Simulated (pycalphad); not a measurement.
Source of the numbers: pycalphad with the COST 507 light-alloy database (1999); pressure 1 atm. The data set is of 1999 and partly superseded.

Molar enthalpy of Sn-5.58Zn (wt.%) in equilibrium (SER reference):

| T (K) | H (kJ/mol) | phases |
|---|---|---|
| 650 | 18.01 | liquid |
| 630 | 17.45 | liquid |
| 610 | 16.89 | liquid |
| 590 | 16.33 | liquid |
| 570 | 15.77 | liquid |
| 550 | 15.20 | liquid |
| 530 | 14.64 | liquid |
| 510 | 14.07 | liquid |
| 500 | 13.78 | liquid |
| 490 | 13.49 | liquid |
| 470 | 4.91 | bct (Sn) + hcp (Zn) |
| 460 | 4.61 | bct (Sn) + hcp (Zn) |
| 450 | 4.32 | bct (Sn) + hcp (Zn) |
| 430 | 3.72 | bct (Sn) + hcp (Zn) |
| 410 | 3.14 | bct (Sn) + hcp (Zn) |
| 390 | 2.56 | bct (Sn) + hcp (Zn) |
| 370 | 1.99 | bct (Sn) + hcp (Zn) |
| 350 | 1.43 | bct (Sn) + hcp (Zn) |
| 330 | 0.88 | bct (Sn) + hcp (Zn) |
| 310 | 0.33 | bct (Sn) + hcp (Zn) |

Cooling from 490 K to 470 K, across the freezing range, releases 8.6 kJ/mol, or 75.5 J/g. The slope is 29 J/(mol K) in the liquid and 30 J/(mol K) just below the solidus, where it includes any heat of precipitation. Liquidus 480 K, solidus 472 K. Changes were sought between steps of 10 K, so a narrower field can be missed.
